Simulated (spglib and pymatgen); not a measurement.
Rb$_{2}$EuCl$_{5}$ in Pnma

Space group Pnma (No. 62); a = 13.1550 Å, b = 8.9682 Å, c = 8.1394 Å, α = β = γ = 90.00°

```tsv
atom	site	symmetry	x	y	z
Rb	8d	1	0.1699	0.5047	0.0553
Eu	4c	.m.	0.4977	0.2500	0.0610
Cl	4c	.m.	0.1768	0.7500	0.3791
Cl	8d	1	0.0758	0.0382	0.6600
Cl	4c	.m.	0.4894	0.2500	0.4063
Cl	4c	.m.	0.1985	0.2500	0.3453
```

### Question
Decompose the zone-centre vibrations into irreducible representations and say which are IR or Raman active.

### Answer
Point group mmm, 32 atoms in the primitive cell, 96 modes. Γ = 14Ag + 10B1g + 14B2g + 10B3g + 10Au + 14B1u + 10B2u + 14B3u. Acoustic: B1u + B2u + B3u. IR active: 13B1u + 9B2u + 13B3u. Raman active: 14Ag + 10B1g + 14B2g + 10B3g. Silent: 10Au. (Labels as in phonopy's character tables, standard setting.)

### Question
Can this crystal be polar, piezoelectric or chiral, and how many independent tensor components has it?

### Answer
| Property | Value |
|---|---|
| Point group | mmm |
| Centre of inversion | yes |
| Chiral (Sohncke) group | no |
| Spontaneous polarisation | forbidden |
| Dielectric tensor | 3 independent; non-zero ε11, ε22, ε33 |
| Piezoelectric tensor | all zero |
| Elastic tensor | 9 independent; non-zero C11, C12, C13, C22, C23, C33, C44, C55, C66 |

(Cartesian frame: a along x, b in the xy plane; Voigt indices.)

Structure: Materials Project mp-1209650, relaxed with DFT. (spglib and pymatgen; tolerance 0.01 Å.)
